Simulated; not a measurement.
# What CeSnO3 in P4/mbm, a phase reached by a soft mode distorts into, part 2 of 3

Which phase does CeSnO3 in P4/mbm, a phase reached by a soft mode fall into along its unstable mode, and how much energy does it gain?

DFT PBEsol, scalar-relativistic, plane waves, PAW; PAW set soft_1.

So far. Step 2 (Linear response at the zone centre): Before it was imposed, the acoustic sum rule was missed by 2.2e-4 eV/Å² and the charge sum rule by 0.011 e. Small misses are needed for a sound result but don't prove that mesh and cutoff are converged. The lowest optical mode is imaginary, 227.1i cm⁻¹, so the energy falls along it. Step 3 (The mode frozen in, largest atomic shift 0 Å): At this level the gap is 1.05 eV on the k-mesh of the self-consistent run, which can miss the band edges.

The structure was built from a prototype and need not be the compound's stable phase.

## (4) The mode frozen in, largest atomic shift 0.45 Å

The atoms are moved along the unstable eigenvector, the largest shift by 0.45 Å, with the cell fixed.

File input.yaml:

```yaml
crystal:
  lattice:
    - [6.0017636448, 0.0, 0.0]
    - [0.0, 6.0017636448, 0.0]
    - [0.0, 0.0, 4.362178966]
  atoms:
    - { symbol: Sn, position: [0.5, 0.0, -0.0372638717] }
    - { symbol: Sn, position: [0.0, 0.5, -0.0372638717] }
    - { symbol: Ce, position: [0.0, 0.0, 0.506160563] }
    - { symbol: Ce, position: [0.5, 0.5, 0.506160563] }
    - { symbol: O, position: [0.3348334944, 0.8348334944, 0.6031594539] }
    - { symbol: O, position: [0.6651665056, 0.1651665056, 0.6031594539] }
    - { symbol: O, position: [0.1651665056, 0.3348334944, 0.6031594539] }
    - { symbol: O, position: [0.8348334944, 0.6651665056, 0.6031594539] }
    - { symbol: O, position: [0.0, 0.0, 0.0162200484] }
    - { symbol: O, position: [0.5, 0.5, 0.0162200484] }
kpoints:
  mp_grid: { grid: [6, 6, 6] }
hamiltonian:
  xc: pbesol
  pseudopotentials: { kind: paw, paw: { folder: soft_1 }, xc_functional: pbe }
scf:
  occupations: { method: gaussian, width: 0.02 }
output:
  forces: true
  stress: true
  eigenvalues: true
```

On the command line:

```console
$ dft run input.yaml --threads 8 --pin off --max-ram 16384MiB --backend cpu --events-out ev --progress --plain --runs-dir out
```

Numbers of over 12 decimals in the logs are rounded to 6 here.

Log:

```text
[...]
Crystal: 10 atoms, lattice volume = 157.131 Å³
Basis set: ecut = 420 eV, 3075 PW (Γ), exchange–correlation on 90×90×60 points (8 copies of the dense FFT grid, shifted against one another)
Bands: 63, of which v1, the nominal top of the filled ones, is band 44 counted from 1 (43 counted from 0)
Symmetry: 8 space group operations
[...]
k-points: 40 of 216 (time reversal used)
[...]
k-point 0: bands = [... 40 lower, 7.6991, 7.8370, 8.4581, 8.4610, 10.7017, 10.7452, 10.7452, 10.7612, ... 15 higher]
  k-point 1: bands = [... 40 lower, 7.9122, 7.9122, 8.1069, 8.2210, 10.7213, 10.7549, 10.7549, 10.7570, ... 15 higher]
  k-point 2: bands = [... 40 lower, 8.2108, 8.2108, 8.5424, 9.0214, 10.7486, 10.7656, 10.7656, 10.7719, ... 15 higher]
  k-point 39: bands = [... 40 lower, 8.3270, 8.3270, 9.3976, 9.3976, 10.5657, 10.5657, 10.8235, 10.8235, ... 15 higher]
[key lines of the parts left out:]
SCF converged after 11 iterations
Free energy (F): -28242.936483 eV
Fermi energy:    10.091915 eV
P = ⅓ Tr σ = 1.6299 GPa (16.299 kbar)
```

Wall time 4.4 s (8 threads of Intel Xeon 6975P-C (Granite Rapids), shared host); peak memory 0.9 GiB; 30 s of CPU time.

Numbers from this step:

```yaml
pressure: 1.630 GPa
gap_on_the_k_mesh: 0.9474 eV
energy_from_the_undistorted_cell: -88.68 meV/atom
```

The energy, extrapolated to zero smearing, is -88.68 meV/atom against the undistorted cell.

The run ends at a pressure of 1.63 GPa, with forces up to 0.49 eV/Å.

## (5) Energy along the mode, all amplitudes (two of the runs are shown above)

An imaginary frequency means negative curvature, so the energy should fall and then rise again as anharmonic terms take over.

This step gave:

```yaml
depth_at_the_lowest_point_sampled: 88.68 meV/atom
largest_atomic_shift_at_that_point: 0.45 Å
```

Table of energy from the parent by largest atomic shift:

```csv
largest atomic shift (Å),energy from the parent (meV/atom)
0.000,0
0.040,-1.46
0.080,-5.77
0.140,-17.0
0.220,-38.6
0.320,-68.3
0.450,-88.7
0.600,-34.0
```

Displacement at unit largest shift by atom:

```csv
atom,x (Å),y (Å),z (Å),size
Sn1,0.00,0.00,-0.36,0.36
Sn2,0.00,0.00,-0.36,0.36
Ce3,0.00,0.00,0.06,0.06
Ce4,0.00,0.00,0.06,0.06
O5,0.00,0.00,1.00,1.00
O6,0.00,0.00,1.00,1.00
O7,0.00,0.00,1.00,1.00
O8,0.00,0.00,1.00,1.00
O9,0.00,0.00,0.16,0.16
O10,0.00,0.00,0.16,0.16
```

The lowest of the steps tried is at 0.45 Å, 88.7 meV/atom below the parent; the bottom of the well need not coincide with a step.

## (6) Relaxing from the distorted cell

Starting from the lowest point found, all atoms and the cell are let go, so that strain and other modes of the same symmetry can join in.

input.yaml: that of step 4 with these lines changed.

```diff
@@ -22,3 +22,3 @@
 scf:
-  occupations: { method: gaussian, width: 0.02 }
+  occupations: { method: fixed }
 output:
@@ -27 +27,6 @@
   eigenvalues: true
+relax:
+  adjacent_minimum: "off"
+  f_tol: 0.002
+  max_steps: 120
+  cell: { stress_tol: 0.03 }
```

Log:

```text
[...]
Crystal: 10 atoms, lattice volume = 157.131 Å³
Basis set: ecut = 420 eV, 3075 PW (Γ), exchange–correlation on 90×90×60 points (8 copies of the dense FFT grid, shifted against one another)
Bands: 54, of which v1, the nominal top of the filled ones, is band 44 counted from 1 (43 counted from 0)
Symmetry: 8 space group operations
[...]
k-points: 40 of 216 (time reversal used)
[...]
SCF iter   1: F=—  HF=-28246.198287 eV  |F-HF|=—  |Δ(HF+E_count)|=         —  Δρ=1.29e-1  dr2=4.45e1  ethr=3.10e-3  ⟨swp⟩=3.2  Hψ=7511  notcnv=0  defer=92
[...]
SCF iter  13: F=-28242.936483 eV  HF=-28242.936483 eV  |F-HF|=6.28e-8  |Δ(HF+E_count)|=   7.30e-7  Δρ=5.84e-6  dr2=6.25e-8  ethr=1.14e-10  ⟨swp⟩=14.1  Hψ=13140  notcnv=0
SCF 1 converged in 13 iterations: F = -28242.936483 eV  dr2 = 6.25e-8
[...]
relax step   1: F+E_penalty+E_count = -28242.93648308 eV  Δ(F+E_penalty+E_count) = +0.000e0 eV  max|allowed force component| = 4.756e-1 eV/Å  Δτ_max = 0.0000 Å  P = +1.630 GPa  Ω = 157.131 Å³  (13 SCF iters, dr2 threshold 1.00e-7 eV, accepted)
Crystal: 10 atoms, lattice volume = 165.984 Å³
Basis set: ecut = 420 eV, 3235 PW (Γ), exchange–correlation on 90×90×60 points (8 copies of the dense FFT grid, shifted against one another)
[...]
iter 1 solved again at ethr=6.32e-4 eV; its pass at ethr=3.10e-3 eV (dr2=5.56e-1 eV) is discarded
[...]
SCF iter   9: F=-28242.996220 eV  HF=-28242.996219 eV  |F-HF|=1.96e-7  |Δ(HF+E_count)|=   1.43e-6  Δρ=1.57e-5  dr2=4.08e-7  ethr=1.14e-9  ⟨swp⟩=16.4  Hψ=16088  notcnv=0
the search or the solves at the SCF's close seem to have found levels that the self-consistency loop had missed (the run counts 1). By its estimate they hold under 1e-12 electrons; where the run keeps them, the occupations were computed again with them
SCF 2 converged in 9 iterations: F = -28242.996220 eV  dr2 = 4.08e-7
relax step   2: F+E_penalty+E_count = -28242.99621969 eV  Δ(F+E_penalty+E_count) = -5.974e-2 eV  max|allowed force component| = 7.592e-1 eV/Å  Δτ_max = 0.1905 Å  P = -0.107 GPa  Ω = 165.984 Å³  energy of the carried Pulay correction = -1.547e-2 eV  (9 SCF iters, dr2 threshold 1.00e-6 eV, accepted)
Crystal: 10 atoms, lattice volume = 163.444 Å³
Basis set: ecut = 420 eV, 3211 PW (Γ), exchange–correlation on 90×90×60 points (8 copies of the dense FFT grid, shifted against one another)
[...]
SCF iter   8: F=-28243.134244 eV  HF=-28243.134244 eV  |F-HF|=8.78e-8  |Δ(HF+E_count)|=   1.96e-6  Δρ=2.17e-5  dr2=8.73e-7  ethr=1.14e-9  ⟨swp⟩=14.4  Hψ=16490  notcnv=0
SCF 3 converged in 8 iterations: F = -28243.134244 eV  dr2 = 8.73e-7
[...]
relax step   3: F+E_penalty+E_count = -28243.13424422 eV  Δ(F+E_penalty+E_count) = -1.380e-1 eV  max|allowed force component| = 1.002e-1 eV/Å  Δτ_max = 0.0893 Å  P = -0.730 GPa  Ω = 163.444 Å³  energy of the carried Pulay correction = -1.112e-2 eV  (8 SCF iters, dr2 threshold 1.00e-6 eV, accepted)
[... from here on, the SCF cycles and remarks between the steps are left out ...]
relax step   4: F+E_penalty+E_count = -28243.14057235 eV  Δ(F+E_penalty+E_count) = -6.328e-3 eV  max|allowed force component| = 8.796e-2 eV/Å  Δτ_max = 0.0075 Å  P = -0.239 GPa  Ω = 162.627 Å³  energy of the carried Pulay correction = -9.702e-3 eV  (7 SCF iters, dr2 threshold 1.00e-6 eV, accepted)
relax step   5: F+E_penalty+E_count = -28243.14543558 eV  Δ(F+E_penalty+E_count) = -4.863e-3 eV  max|allowed force component| = 2.169e-2 eV/Å  Δτ_max = 0.0175 Å  P = -0.073 GPa  Ω = 162.393 Å³  energy of the carried Pulay correction = -9.295e-3 eV  (7 SCF iters, dr2 threshold 4.84e-7 eV, accepted)
relax step   6: F+E_penalty+E_count = -28243.14591760 eV  Δ(F+E_penalty+E_count) = -4.820e-4 eV  max|allowed force component| = 2.843e-2 eV/Å  Δτ_max = 0.0036 Å  P = +0.196 GPa  Ω = 162.036 Å³  energy of the carried Pulay correction = -8.673e-3 eV  (7 SCF iters, dr2 threshold 2.94e-8 eV, rejected (line search))
relax step   7: F+E_penalty+E_count = -28243.14575569 eV  Δ(F+E_penalty+E_count) = -3.201e-4 eV  max|allowed force component| = 5.376e-3 eV/Å  Δτ_max = 0.0017 Å  P = -0.015 GPa  Ω = 162.286 Å³  energy of the carried Pulay correction = -9.109e-3 eV  (9 SCF iters, accepted)
relax step   8: F+E_penalty+E_count = -28243.14585113 eV  Δ(F+E_penalty+E_count) = -9.545e-5 eV  max|allowed force component| = 7.223e-4 eV/Å  Δτ_max = 0.0012 Å  P = -0.002 GPa  Ω = 162.242 Å³  energy of the carried Pulay correction = -9.033e-3 eV  (7 SCF iters, dr2 threshold 1.81e-9 eV, accepted)
relax step   9: F+E_penalty+E_count = -28243.15715088 eV  Δ(F+E_penalty+E_count) = -1.130e-2 eV  max|allowed force component| = 1.605e-3 eV/Å  Δτ_max = 0.0000 Å  P = +0.124 GPa  Ω = 162.242 Å³  stress off target by 1.66e-1 GPa  SCF on the basis re-selected at this cell (its energy is not comparable with the rows above)  (8 SCF iters)
relax step  10: F+E_penalty+E_count = -28243.15690471 eV  Δ(F+E_penalty+E_count) = +2.462e-4 eV  max|allowed force component| = 2.911e-4 eV/Å  Δτ_max = 0.0011 Å  P = +0.005 GPa  Ω = 162.429 Å³  energy of the carried Pulay correction = -3.244e-4 eV  (6 SCF iters, dr2 threshold 6.86e-8 eV, accepted)
[...]
SCF iter   7: F=-28243.157192 eV  HF=-28243.157192 eV  |F-HF|=0.00e0  |Δ(HF+E_count)|=  9.60e-10  Δρ=3.55e-8  dr2=1.36e-12  ethr=1.00e-12  ⟨swp⟩=12.8  Hψ=11433  notcnv=0
SCF 11 converged in 7 iterations: F = -28243.157192 eV  dr2 = 1.36e-12
relax step  11: F+E_penalty+E_count = -28243.15719250 eV  Δ(F+E_penalty+E_count) = -2.878e-4 eV  max|allowed force component| = 2.919e-4 eV/Å  Δτ_max = 0.0000 Å  P = +0.007 GPa  Ω = 162.429 Å³  stress off target by 9.54e-3 GPa  SCF on the basis re-selected at this cell (its energy is not comparable with the rows above)  (7 SCF iters)
[...]
SCF converged after 7 iterations
Free energy (F): -28243.157192 eV
[...]
Internal energy: -28243.157192 eV  (E = F + TS)
E sigma→0 (E₀):  -28243.157192 eV
Fermi energy:    8.825765 eV
[...]
--- Forces (eV/Å), atoms counted from 1 ---
  atom   1  Sn     0.00000000     0.00000000     0.00003584
  atom   2  Sn     0.00000000    -0.00000000     0.00003584
  atom   3  Ce    -0.00000000    -0.00000000     0.00029198
  atom   4  Ce     0.00000000     0.00000000     0.00029198
  atom   5  O     -0.00022370    -0.00022370    -0.00022143
  atom   6  O      0.00022370     0.00022370    -0.00022143
  atom   7  O      0.00022370    -0.00022370    -0.00022143
  atom   8  O     -0.00022370     0.00022370    -0.00022143
  atom   9  O      0.00000000     0.00000000     0.00011563
  atom  10  O      0.00000000     0.00000000     0.00011563
  max |Σ_I F_I| component: 1.17e-6 eV/Å
--- Stress (GPa, compression-positive) ---
        0.005530       0.000000       0.000000
        0.000000       0.005530       0.000000
        0.000000       0.000000       0.009544
  P = ⅓ Tr σ = 0.0069 GPa (0.069 kbar)
--- Band table (eV; the first three rows and the last of 40) ---
  k-point 0: bands = [... 40 lower, 7.0700, 7.4441, 7.9924, 8.0329, 10.1866, 10.2314, 10.2314, 10.2403, ... 6 higher]
  k-point 1: bands = [... 40 lower, 7.3832, 7.4545, 7.6086, 7.6408, 10.2094, 10.2367, 10.2384, 10.2384, ... 6 higher]
  k-point 2: bands = [... 40 lower, 7.6793, 7.6793, 7.7811, 8.3339, 10.2295, 10.2460, 10.2460, 10.2530, ... 6 higher]
  k-point 39: bands = [... 40 lower, 7.8138, 7.8138, 8.7161, 8.7161, 10.1127, 10.1127, 10.3063, 10.3063, ... 6 higher]
--- Relaxed structure (9 steps of the walk, 8 accepted, 2 SCFs on fresh bases) ---
  F+E_penalty+E_count = -28243.15719250 eV   max|allowed force component| = 2.919e-4 eV/Å   (the final SCF, on the basis selected at the relaxed cell)
  cell:  # Å, volume = 162.4286 Å³
    - [6.047105, 0, 0]
    - [0, 6.047105, 0.0]
    - [0, 0.0, 4.441888]
  atoms:
    - { symbol: Sn, position: [0.500000, 0, -0.061447] }
    - { symbol: Sn, position: [0, 0.500000, -0.061447] }
    - { symbol: Ce, position: [0, 0, 0.515270] }
    - { symbol: Ce, position: [0.500000, 0.500000, 0.515270] }
    - { symbol: O, position: [0.323156, 0.823156, 0.602229] }
    - { symbol: O, position: [0.676844, 0.176844, 0.602229] }
    - { symbol: O, position: [0.176844, 0.323156, 0.602229] }
    - { symbol: O, position: [0.823156, 0.676844, 0.602229] }
    - { symbol: O, position: [0, 0, 0.033155] }
    - { symbol: O, position: [0.500000, 0.500000, 0.033155] }
```

Wall time 46 s (8 threads); peak memory 0.9 GiB; 5.5 min of CPU time.

Relaxation path:

```
step  energy less that of the first step (eV)  largest force component (eV/Å)  pressure (GPa)  volume (Å³)
   1                                   0.0000                          0.4756            1.63       157.13
   2                                  -0.0597                          0.7591           -0.11       165.98
   3                                  -0.1978                          0.1002           -0.73       163.44
   4                                  -0.2041                          0.0880           -0.24       162.63
   5                                  -0.2090                          0.0217           -0.07       162.39
   6                                  -0.2094                          0.0284            0.20       162.04
   7                                  -0.2093                          0.0054           -0.02       162.29
   8                                  -0.2094                          0.0007            0.00       162.24
  9*                                  -0.2207                          0.0016            0.12       162.24
  10                                  -0.2204                          0.0003            0.01       162.43
 11*                                  -0.2207                          0.0003            0.01       162.43
```

Relaxation steps marked * repeat the geometry before them on a plane-wave basis chosen anew for their cell, so energy and pressure can jump there. Relaxation step 6 was tried and not accepted.

The run keeps the 8 symmetry operations that it works with, so distortions that break them were not tested.

```
conventional cell, symmetrised  before  after  change
                         a (Å)   6.002  6.047  +0.8 %
                         b (Å)   6.002  6.047  +0.8 %
                         c (Å)   4.362  4.442  +1.8 %
              volume (Å³/atom)   15.71  16.24  +3.4 %
```

The atoms that moved most (Å, as changes of fractional coordinates times the final cell):

```
atom      dx      dy      dz  length
 Sn2   0.000   0.000  -0.107   0.107
 Sn1   0.000   0.000  -0.107   0.107
  O5  -0.071  -0.071  -0.004   0.100
  O8  -0.071   0.071  -0.004   0.100
  O7   0.071  -0.071  -0.004   0.100
  O6   0.071   0.071  -0.004   0.100
  O9   0.000   0.000   0.075   0.075
 O10   0.000   0.000   0.075   0.075
```

Numbers from this step:

| Quantity | Value |
| --- | --- |
| pressure | 0.006868 GPa |
| gap on the k-mesh | 1.287 eV |
| volume per atom | 16.24 Å³ |

The distorted start has space group P4bm; the relaxation ends in P4bm.

## (7) The new phase in its own primitive cell

The relaxed structure is symmetrised, reduced to its primitive cell and relaxed tightly, as its phonons need.

input.yaml, the sections that differ from step 6:

```yaml
crystal:
  lattice:
    - [6.0471053442, 0.0, 0.0]
    - [0.0, 6.0471053442, 0.0]
    - [0.0, 0.0, 4.4418875153]
  atoms:
    - { symbol: Sn, position: [0.5, 0.0, 0.9385525545] }
    - { symbol: Sn, position: [0.0, 0.5, 0.9385525545] }
    - { symbol: Ce, position: [0.0, 0.0, 0.5152696319] }
    - { symbol: Ce, position: [0.5, 0.5, 0.5152696319] }
    - { symbol: O, position: [0.323156156, 0.823156156, 0.6022290602] }
    - { symbol: O, position: [0.676843844, 0.176843844, 0.6022290602] }
    - { symbol: O, position: [0.176843844, 0.323156156, 0.6022290602] }
    - { symbol: O, position: [0.823156156, 0.676843844, 0.6022290602] }
    - { symbol: O, position: [0.0, 0.0, 0.0331553406] }
    - { symbol: O, position: [0.5, 0.5, 0.0331553406] }
relax:
  adjacent_minimum: "off"
  f_tol: 0.001
  max_steps: 60
  cell: { stress_tol: 0.01 }
# kpoints, hamiltonian, scf, output: as in step 6
```

Log:

```text
[...]
Crystal: 10 atoms, lattice volume = 162.429 Å³
Basis set: ecut = 420 eV, 3195 PW (Γ), exchange–correlation on 90×90×60 points (8 copies of the dense FFT grid, shifted against one another)
Bands: 54, of which v1, the nominal top of the filled ones, is band 44 counted from 1 (43 counted from 0)
Symmetry: 8 space group operations
[...]
k-points: 40 of 216 (time reversal used)
[...]
- { symbol: Ce, position: [0.500000, 0.500000, 0.5152696319] }
    - { symbol: O, position: [0.323156, 0.823156156, 0.6022290602] }
    - { symbol: O, position: [0.676844, 0.176843844, 0.6022290602] }
    - { symbol: O, position: [0.176843844, 0.323156, 0.6022290602] }
    - { symbol: O, position: [0.823156156, 0.676844, 0.6022290602] }
    - { symbol: O, position: [0.0, 0.0, 0.0331553406] }
    - { symbol: O, position: [0.500000, 0.500000, 0.0331553406] }
[key lines of the parts left out:]
SCF converged after 7 iterations
Free energy (F): -28243.157192 eV
Fermi energy:    8.825765 eV
P = ⅓ Tr σ = 0.0069 GPa (0.069 kbar)
```

Wall time 9.9 s (8 threads); peak memory 0.86 GiB; 70 s of CPU time.

Little changed from the start: no atom moved by 0.005 Å and no cell edge by 0.1 %.

Numbers from this step:

```yaml
pressure: 0.006869 GPa
direct_gap_on_mesh: 1.370 eV
```

The largest force component left is 0.29 meV/Å and the pressure is 0.007 GPa, within the tolerances set. The cell now holds 16.24 Å³/atom.

(Part 2 of 3 ends here.)

[Logs are printed without paths, hosts, clocks, repeated set-up lines and the standing remarks that a program may print on its own settings, such as how far it seeks lower states.]

[Hosts, paths, dates, database ids (printed as entryN), source tags and the programs' standing remarks are cut or masked in the printed files.]
